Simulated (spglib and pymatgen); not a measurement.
# LiVS2 in P-3m1

Space group P-3m1 (No. 164); a = 3.481 Å, b = 3.481 Å, c = 6.049 Å, α = 90.00°, β = 90.00°, γ = 120.00°

```tsv
atom	site	symmetry	x	y	z
Li	1b	-3m.	0.0000	0.0000	0.5000
V	1a	-3m.	0.0000	0.0000	0.0000
S	2d	3m.	0.6667	0.3333	0.2298
```

All V atoms are moved by 0.15 Å along [010], the rest is kept.

Give the symmetry of the changed crystal and its independent sites.

Monoclinic, point group 2 (order 2, from 12), Pearson symbol mS8. Sites in one of the equivalent settings:

Space group C2 (No. 5); a = 6.0296 Å, b = 3.4812 Å, c = 6.0486 Å, α = β = γ = 90.00°

```csv
atom,site,symmetry,x,y,z
Li,2b,2,0.5000,0.5000,0.5000
V,2a,2,0.0000,0.0431,0.0000
S,4c,1,0.3333,0.0000,0.2298
```

Coordinates from mp-7543 of the Materials Project (computed, not measured). Analysis: spglib and pymatgen, 0.01 Å.
